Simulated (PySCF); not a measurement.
Gas-phase reaction: 6 SiH2F ⇌ SiH4 + 2 SiHF3 + c-Si3H6

Method: PySCF energies plus ideal-gas RRHO corrections (1 bar). † marks an energy on the PBE0/def2-TZVP geometry and frequencies. MP2 and CCSD(T) freeze the core. Open shells (unrestricted): SiH2F (multiplicity 2); the rest are closed-shell singlets. SiH2F, c-Si3H6: computed as isolated molecules; such fragments, hydroxides, amides, oligomers or adducts are transient or little studied in the gas. MP2 isn't extrapolated to the basis-set limit. CCSD(T) isn't extrapolated to the basis-set limit.

```csv
level,"ΔH°(298 K), kJ"
CCSD(T)/def2-SVP†,-976
CCSD(T)/def2-TZVPP†,[?]
MP2/def2-SVP†,-973
MP2/def2-TZVPP†,[?]
r2SCAN/def2-TZVP†,[?]
ωB97M-V/def2-TZVP†,-1026
```

Task: Some entries are withheld; supply them.

Result: 
- CCSD(T)/def2-TZVPP†, ΔH°(298 K), kJ: -1008
- MP2/def2-TZVPP†, ΔH°(298 K), kJ: -1001
- r2SCAN/def2-TZVP†, ΔH°(298 K), kJ: -953
